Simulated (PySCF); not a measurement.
C3H2F3, SMILES [CH]=CC(F)(F)F (connectivity only; charge and spin as stated), charge +1, multiplicity 1.

The structure is a stationary point at B3LYP-D3(BJ)/def2-SVP. The spin state was assumed, not searched. The isomer is the one that the SMILES or the coordinates give; other isomers of the formula were not compared.

The numbers are results of B3LYP/def2-TZVP in PySCF, not measurements.

Isolated molecule, no solvent.

Computed frontier levels, gap, dipole moment and polarisability:
```json
{
  "highest_occupied_level": "-16.37 eV",
  "lowest_empty_level": "-11.36 eV",
  "orbital_gap": "5.01 eV",
  "dipole_moment_about_the_centre_of_nuclear_charge": "1.560 e·Å",
  "mean_static_polarisability": "34.4 bohr³ (5.10 Å³)",
  "polarisability_principal_values": "25.8, 29.3, 48.2 bohr³"
}
```
